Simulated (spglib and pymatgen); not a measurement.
A powder of Nd(NiGe)₂ is tetragonal.

Simulated powder pattern, Fe Kα, λ = 1.93735 Å (kinematic, ideal powder, no thermal factors, no anomalous dispersion; the 18 strongest lines at most, above 1 %, up to 2θ = 90°):

| 2θ (°) | I/Imax (%) |
|---|---|
| 29.52 | 7.1 |
| 38.78 | 27 |
| 44.50 | 100 |
| 45.48 | 89 |
| 46.67 | 5.0 |
| 56.00 | 66 |
| 62.24 | 9.5 |
| 64.58 | 1.8 |
| 66.45 | 21 |
| 74.19 | 47 |
| 75.80 | 4.7 |
| 83.21 | 22 |
| 85.78 | 24 |

**Question.** What lattice and cell parameters give these lines?

**Answer.** Centring I, a = b = 4.126 Å, c = 9.783 Å, α = β = γ = 90.00°. Lines: 29.52° (101), 38.78° (110), 44.50° (103), 45.48° (112), 46.67° (004), 56.00° (200), 62.24° (114), 64.58° (211), 66.45° (105), 74.19° (213), 75.80° (204), 83.21° (220), 85.78° (116). The structure behind the pattern has space group I4/mmm (No. 139); the lines alone need not fix it.

Structure: Materials Project mp-4302, relaxed with DFT. Worked out with spglib and pymatgen to 0.01 Å.
